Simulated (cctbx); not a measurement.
## From intensities to atoms

Cell a = 6.7130 Å, b = 6.7130 Å, c = 5.1600 Å, α = 90.00°, β = 90.00°, γ = 120.00°; space group P6_3/mmc (no. 194); content Yb2 Mg6.

The data are simulated with cctbx, not measured: synchrotron X-rays, λ = 0.6889 Å, to d = 0.77 Å, 95 % of the full sphere, strongest reflection 20000 counts, noise from counting, a 1.5 % proportional error and a noise floor of 4 counts (s.d.); no absorption.

Charge flipping in P1 on normalised amplitudes to 0.77 Å, δ = 1.1 σ, 10 % of the reflections treated as weak, 300 cycles:

```text
cycle      R  skewness
    0  0.517     0.24
   25  0.360     7.39
   50  0.285     7.32
   75  0.277     7.13
  100  0.292     7.05
  125  0.272     6.94
  150  0.266     6.91
  175  0.283     7.08
  200  0.285     7.15
  225  0.282     7.18
  250  0.292     7.27
  275  0.285     7.20
origin shift          correlation  skewness
 0.640  0.713  0.004      0.800      1.34
 0.142  0.212  0.004      0.782      1.37
 0.638  0.214  0.003      0.768      0.84
 0.517  0.839  0.003      0.783      6.84
taken: symmetry correlation 0.783, skewness 6.84
peak      x       y       z  mult  height/sigma
Q1    0.3333  0.6667  0.2500    2     21.7
Q2    0.1608  0.3217  0.7500    6      5.8
Q3    0.0000  0.0000  0.2500    2      2.0
Q4    0.2496  0.4991  0.7500    6      1.8
Q5    0.0592  0.5296  0.0829   12      1.5
Q6    0.1486  0.4596  0.2500   12      1.5
Q7    0.1179  0.5589  0.5795   12      1.5
```

The origin is taken among those within 0.04 of the best correlation, by the skewness of the map.

It took 0.83 s on 1 thread of Arm Neoverse N1, with other jobs on the host, peak memory 0.07 GiB.

**Question.** Which peaks are atoms, and which elements?

Heights go roughly as Z and multiplicities must add up to the content. First model: Q1 = Yb1 (2 in the cell, height 21.7) and Q2 = Mg1 (6 in the cell, height 5.8). Against the true structure, Q1 is Yb and Q2 is Mg; the other peaks are not atoms.

Least squares on F², isotropic:

```text
Rint 0.018, 109 unique reflections to 0.77 A
cycle     R1     wR2    GooF  max shift (A)
   1  0.1410  0.2995  39.878   0.04073
   2  0.0062  0.0153   2.038   0.00000
final R1 0.0062 wR2 0.0153 GooF 2.038  parameters 3  data/parameter 36.3
atom        x        y        z      Ueq    occ   su(xyz)  su(Uiso or U11)
Yb1    0.33333  0.66667  0.25000   0.0031  1.000  0.00000  0.0001
Mg1    0.16435  0.32871  0.75000   0.0045  1.000  0.00019  0.0002
difference map: max 0.59 min -1.32 rms 0.09
Q1    0.2566  0.6283  0.2500    6    0.66  0.45 A from Yb1
Q2    0.3333  0.6667  0.6322    4    0.22  1.97 A from Yb1
Q3    0.3008  0.6017  0.0562   12    0.22  1.07 A from Yb1
Q4    0.0955  0.3463  0.7500   12    0.20  0.53 A from Mg1
Q5    0.0038  0.3379  0.2500   12    0.20  1.15 A from Mg1
```

Anisotropic refinement:

```text
Rint 0.018, 109 unique reflections to 0.77 A
cycle     R1     wR2    GooF  max shift (A)
   1  0.0061  0.0153   2.070   0.00026
   2  0.0033  0.0070   0.946   0.00000
final R1 0.0033 wR2 0.0070 GooF 0.946  parameters 6  data/parameter 18.2
atom        x        y        z      Ueq    occ   su(xyz)  su(Uiso or U11)
Yb1    0.33333  0.66667  0.25000   0.0031  1.000  0.00000  0.0000
Mg1    0.16438  0.32875  0.75000   0.0044  1.000  0.00009  0.0002
difference map: max 0.20 min -0.18 rms 0.05
Q1    0.0000  0.0000  0.1205    4    0.20  2.02 A from Mg1
Q2    0.1172  0.2345  0.2500    6    0.20  1.70 A from Mg1
Q3    0.3333  0.6667  0.6524    4    0.19  2.03 A from Mg1
Q4    0.1339  0.2678  0.0648   12    0.14  1.66 A from Mg1
Q5    0.1593  0.5797  0.6737   12    0.13  1.75 A from Mg1
Q6    0.1917  0.3834  0.2500    6    0.13  1.65 A from Yb1
```

**Reading.** The refinement ends at R1 = 0.0033, wR2 = 0.0070, GooF = 0.95, with difference density between -0.18 and 0.20 e/Å³. Every site matches the true model in element, within 0.001 Å r.m.s., up to an allowed shift of origin.

True model:

```
atom  mult.       x       y    z  Ueq (Å²)
 Yb1      2     1/3     2/3  3/4    0.0031
 Mg1      6  0.8356  0.6712  3/4    0.0044
```

This is a model crystal, built by substitution and not relaxed, with assumed displacement parameters.

[Middle refinement cycles are left out of these outputs.]

[Logs are printed without paths, hosts, clocks, repeated set-up lines and the standing remarks that a program may print on its own settings, such as how far it seeks lower states.]
